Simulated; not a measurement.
Species: SiCl$_{3}$, net charge -1, singlet state. It need not be the lowest isomer of its formula. Whether it binds its extra electron was not tested at this geometry. 
Coordinates optimised at B3LYP-D3(BJ)/def2-TZVP:
```xyz
4

Si     0.0278     0.0250     0.8566
Cl     1.7242    -0.8743    -0.2661
Cl    -1.6233    -1.0724    -0.1515
Cl    -0.1238     1.9262    -0.2878
```
Charge -1, spin multiplicity 1.

Parts of the frozen-core correlation energy in STO-3G (hartree). Frozen orbitals: 20; correlated occupied orbitals by spin: 13 and 13; virtual: 3 and 3. No spin-orbit coupling. Non-relativistic.

| term | value |
|---|---|
| reference (HF) | -1649.46739 |
| MP2 opposite-spin | [?] |
| MP2 same-spin | [?] |
| CCSD correlation | [?] |
| (T) | -0.00109 |
| FCI minus CCSD(T) | -0.00018 |
| T1 diagnostic | 0.007 |
| largest doubles amplitude | 0.071 |

Question: Some entries are withheld; supply them.

Answer: 
- MP2 opposite-spin, value: -0.03135
- MP2 same-spin, value: -0.00329
- CCSD correlation, value: -0.04554
